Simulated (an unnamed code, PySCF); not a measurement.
Energy landscape of H2Si, singlet: symmetric bend, bond length relaxed. Scanned: H-Si-H angle. Other coordinates (Si-H bond length) were minimised at B3LYP/def2-TZVP.

Cartesian coordinates as functions of the variables (Å; names that start with a are angles):
```
Si  0  0  0
H  r*sin(a/2)  0  r*cos(a/2)
H  -r*sin(a/2)  0  r*cos(a/2)
```

- MRCISD+Q/cc-pVDZ = unnamed code with FIC MRCISD+Q on CASSCF(6,6)/cc-pVDZ, frozen core
- MP2/cc-pVDZ = unnamed code with MP2 on RHF/cc-pVDZ, frozen core
- RHF/6-31G* = restricted Hartree-Fock/6-31G*, spherical d in PySCF 2.14.0
- RMP2/3-21G = PySCF with restricted MP2 (frozen core)/3-21G
- RKS-PBE/cc-pVDZ = restricted PBE/cc-pVDZ run with the unnamed code
- FCI/cc-pVDZ = full CI/cc-pVDZ, frozen core run with the unnamed code

Energies in kcal/mol, each method relative to its own lowest point.

```csv
a / °,MRCISD+Q/cc-pVDZ,MP2/cc-pVDZ,RHF/6-31G*,RMP2/3-21G,RKS-PBE/cc-pVDZ,FCI/cc-pVDZ
180,—,73.6,77.6,0.0,67.3,66.5
171.07,65.5,70.4,74.3,0.4,64.7,64.2
158.21,53.1,56.7,60.1,2.9,53.2,52.7
152.31,45.5,48.7,51.7,4.9,46.0,45.4
141.67,32.3,34.4,36.5,9.3,32.9,32.4
129.94,19.7,20.8,21.8,15.4,20.2,19.6
119.23,10.5,11.0,11.3,22.7,11.0,10.4
109.47,4.5,4.6,4.5,31.1,4.9,4.4
97.60,0.5,0.5,0.3,44.0,0.7,0.4
92.09,0.0,0.0,0.0,51.2,0.0,0.0
78.18,3.2,3.3,4.4,73.7,2.1,3.2
69.96,8.0,8.2,10.7,90.7,6.0,7.9
60,16.4,17.0,22.1,115.7,13.4,16.3
```

### Question
Order the methods in the basis of the full CI by their root-mean-square error against it, after the best constant shift.

### Answer
RKS-PBE/cc-pVDZ 1.10, MP2/cc-pVDZ 2.33 (kcal/mol).

Dashes: no converged value, or the column stops at the first point that the program doubted or that broke a chosen test of continuity, which isn't proof of a fault.
